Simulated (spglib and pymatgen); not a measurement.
The cell below is in an arbitrary setting: basis, origin, orientation and order of atoms are not standard.

```yaml
crystal:
  lattice:
    - [0.00000, 7.55423, 9.38423]
    - [6.45528, 3.77712, 9.38423]
    - [12.91056, 0.00000, 0.00000]
  atoms:
    - { symbol: Al, position: [0.00172, 0.68804, 0.87020] }
    - { symbol: Al, position: [0.35242, 0.98664, 0.22090] }
    - { symbol: Al, position: [0.27315, 0.74126, 0.67625] }
    - { symbol: Al, position: [0.38174, 0.93132, 0.58122] }
    - { symbol: Al, position: [0.00172, 0.68804, 0.53552] }
    - { symbol: Al, position: [0.62359, 0.89082, 0.70666] }
    - { symbol: Al, position: [0.62359, 0.89082, 0.49628] }
    - { symbol: Al, position: [0.17580, 0.01396, 0.37256] }
    - { symbol: Al, position: [0.97904, 0.73672, 0.17852] }
    - { symbol: Al, position: [0.52650, 0.31256, 0.05794] }
    - { symbol: Al, position: [0.90463, 0.10978, 0.88680] }
    - { symbol: Al, position: [0.54918, 0.26388, 0.41494] }
    - { symbol: Al, position: [0.25507, 0.25934, 0.91721] }
    - { symbol: Al, position: [0.17580, 0.01396, 0.70724] }
    - { symbol: Al, position: [0.14648, 0.06928, 0.01224] }
    - { symbol: Al, position: [0.35242, 0.98664, 0.88622] }
    - { symbol: Al, position: [0.90463, 0.10978, 0.09718] }
    - { symbol: Al, position: [0.52650, 0.31256, 0.72326] }
    - { symbol: Er, position: [0.84699, 0.66742, 0.37405] }
    - { symbol: Er, position: [0.68123, 0.33318, 0.54117] }
    - { symbol: Er, position: [0.68123, 0.33318, 0.21941] }
    - { symbol: Er, position: [0.84699, 0.66742, 0.05229] }
    - { symbol: Rh, position: [0.76411, 0.50030, 0.96923] }
    - { symbol: Rh, position: [0.76411, 0.50030, 0.62423] }
    - { symbol: Rh, position: [0.26411, 0.50030, 0.79673] }
    - { symbol: Rh, position: [0.76411, 0.50030, 0.29673] }
    - { symbol: Rh, position: [0.26411, 0.50030, 0.46923] }
    - { symbol: Rh, position: [0.26411, 0.50030, 0.12423] }
```

Question: What is the symmetry of this crystal? Give space group, standard cell and sites.

Answer: Orthorhombic, point group mmm, Pearson symbol oS56; the primitive cell holds 28 atoms. Sites, in one of the equivalent choices of origin:

Space group Cmcm (No. 63); a = 12.9106 Å, b = 7.5542 Å, c = 9.3842 Å, α = 90.00°, β = 90.00°, γ = 90.00°

```tsv
atom	site	symmetry	x	y	z
Er	8g	..m	0.1609	0.1664	0.2500
Al	4c	m2m	0.0000	0.1295	0.7500
Al	16h	1	0.3327	0.3315	0.0747
Al	8f	m..	0.0000	0.3331	0.0486
Al	8g	..m	0.3948	0.0547	0.2500
Rh	8e	2..	0.3275	0.0000	0.0000
Rh	4a	2/m..	0.0000	0.0000	0.0000
```

Structure: Materials Project mp-1212861, relaxed with DFT. Analysis: spglib and pymatgen, 0.01 Å.
